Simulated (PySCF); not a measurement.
Gas-phase reaction: CH₃Cl + 3 (CH₃)₂SiH₂ = (CH₃)₃SiCl + 2 SiH₄ + 2 C₂H₅

Method: PySCF energies plus ideal-gas RRHO corrections (1 bar). † marks an energy on the PBE0/def2-TZVP geometry and frequencies; other levels use their own. MP2 and CCSD(T) freeze the core. Open shells (unrestricted): C₂H₅ (multiplicity 2); the rest are closed-shell singlets. MP2 isn't extrapolated to the basis-set limit. CCSD(T) isn't extrapolated to the basis-set limit.

| level | ΔH°(298 K), kJ |
|---|---|
| CCSD(T)/def2-SVP† | (withheld) |
| M06-2X/def2-TZVP† | 303 |
| MP2/def2-SVP† | 280 |
| MP2/def2-TZVPP† | 313 |
| PBE/def2-SVP | (withheld) |
| PBE0/def2-TZVP | 288 |
| r2SCAN/def2-TZVP† | (withheld) |
| LDA/def2-TZVP† | 356 |
| ωB97M-V/def2-TZVP† | (withheld) |
| ωB97X-V/def2-TZVP† | 299 |

Question: What belongs in the gaps?

Answer: 
- CCSD(T)/def2-SVP†, ΔH°(298 K), kJ: 261
- PBE/def2-SVP, ΔH°(298 K), kJ: 284
- r2SCAN/def2-TZVP†, ΔH°(298 K), kJ: 266
- ωB97M-V/def2-TZVP†, ΔH°(298 K), kJ: 303
